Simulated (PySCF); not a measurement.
Gas-phase reaction: MoO2(OH)2 → MoO3 + O + H2

Energies from PySCF (xtb for GFN2), thermal terms from the rigid-rotor harmonic-oscillator model, ideal gas at 1 bar. S°(298 K) at PBE0/def2-TZVP differs from the NASA 1993 table for MoO3 (+7 J/mol/K); whether the harmonic model or the table's entry is off was not settled. † marks an energy on the PBE0/def2-TZVP geometry and frequencies; other levels use their own. CCSD(T) freezes the core. Open shells (unrestricted): O (multiplicity 3, electronic degeneracy 9); the rest are closed-shell singlets. GFN2 has no spin-polarisation term. Spin-orbit splitting is ignored; it lowers the true energy and changes the entropy of O. Mo: scalar-relativistic def2 core potential, no spin-orbit coupling. No R ln 2 is added for the mirror-image form of MoO2(OH)2. CCSD(T) isn't extrapolated to the basis-set limit; its ΔH°(298 K) is 721.0 kJ in def2-SVP and 753.4 kJ in def2-TZVPP. The harmonic model lacks anharmonicity and excited electronic states, which grow with temperature; levels with a mode under 35 cm⁻¹ are left out. Strong static correlation: MoO3. Warning, large T1 diagnostic: MoO2(OH)2, MoO3 (CCSD(T)/def2-SVP†). Warning, point group unlike the PBE0 one: MoO2(OH)2 (GFN2-xTB).

ΔH° and ΔS° at 298 K: CCSD(T)/def2-SVP† 721 kJ, 245 J/K; GFN2-xTB 1206 kJ, 243 J/K; PBE/def2-SVP 800 kJ, 242 J/K; PBE/def2-TZVP† 783 kJ, 245 J/K; PBE0/def2-SVP† 787 kJ, 245 J/K.

Question: With the heat capacities included, give log10 K (1 bar) at 500, 600, 1000, 1400, 2000 K from CCSD(T)/def2-SVP†, GFN2-xTB, PBE/def2-SVP, PBE/def2-TZVP†, PBE0/def2-SVP†.

Answer: 
```
T (K)  CCSD(T)/def2-SVP†  GFN2-xTB  PBE/def2-SVP  PBE/def2-TZVP†  PBE0/def2-SVP†
-----  -----------------  --------  ------------  --------------  --------------
500                -62.5    -113.3         -70.9           -69.0           -69.3
600                -49.9     -92.3         -56.9           -55.4           -55.6
1000               -24.8     -50.3         -29.1           -28.1           -28.3
1400               -14.1     -32.4         -17.3           -16.5           -16.6
2000                -6.2     -19.0          -8.4            -7.8            -7.9
```
